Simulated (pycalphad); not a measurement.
Source of the numbers: pycalphad with the COST 507 light-alloy database (1999); pressure 1 atm. The data set is of 1999 and partly superseded. Diffusion is slow at the low end, where real alloys seldom reach equilibrium.

Molar enthalpy of Al-0.1163Li-1.594Mg (wt.%) in equilibrium (SER reference):

```json
[
 {"T (K)": "1100", "H (kJ/mol)": "33.84", "phases": "LIQUID"},
 {"T (K)": "1060", "H (kJ/mol)": "32.57", "phases": "LIQUID"},
 {"T (K)": "1020", "H (kJ/mol)": "31.30", "phases": "LIQUID"},
 {"T (K)": "980", "H (kJ/mol)": "30.03", "phases": "LIQUID"},
 {"T (K)": "960", "H (kJ/mol)": "29.39", "phases": "LIQUID"},
 {"T (K)": "940", "H (kJ/mol)": "28.75", "phases": "LIQUID"},
 {"T (K)": "900", "H (kJ/mol)": "17.06", "phases": "FCC_A1"},
 {"T (K)": "880", "H (kJ/mol)": "16.41", "phases": "FCC_A1"},
 {"T (K)": "860", "H (kJ/mol)": "15.76", "phases": "FCC_A1"},
 {"T (K)": "820", "H (kJ/mol)": "14.50", "phases": "FCC_A1"},
 {"T (K)": "780", "H (kJ/mol)": "13.26", "phases": "FCC_A1"},
 {"T (K)": "740", "H (kJ/mol)": "12.06", "phases": "FCC_A1"},
 {"T (K)": "700", "H (kJ/mol)": "10.88", "phases": "FCC_A1"},
 {"T (K)": "660", "H (kJ/mol)": "9.72", "phases": "FCC_A1"},
 {"T (K)": "620", "H (kJ/mol)": "8.57", "phases": "FCC_A1"},
 {"T (K)": "580", "H (kJ/mol)": "7.45", "phases": "FCC_A1"},
 {"T (K)": "540", "H (kJ/mol)": "6.34", "phases": "FCC_A1"},
 {"T (K)": "500", "H (kJ/mol)": "5.25", "phases": "FCC_A1"},
 {"T (K)": "460", "H (kJ/mol)": "4.18", "phases": "FCC_A1"},
 {"T (K)": "420", "H (kJ/mol)": "3.13", "phases": "FCC_A1"},
 {"T (K)": "380", "H (kJ/mol)": "2.07", "phases": "FCC_A1 + ALMG_BETA"}
]
```

Cooling from 940 K to 900 K, across the freezing range, releases 11.7 kJ/mol, or 435 J/g. The slope is 32 J/(mol K) in the liquid and 33 J/(mol K) just below the solidus, where it includes any heat of precipitation. Liquidus 926 K, solidus 908 K. Changes were sought between steps of 20 K, so a narrower field can be missed.

Database names, with the compositions (at.%) that they take in these runs: ALMG_BETA: Al 61 Mg 39. FCC_A1 is fcc.
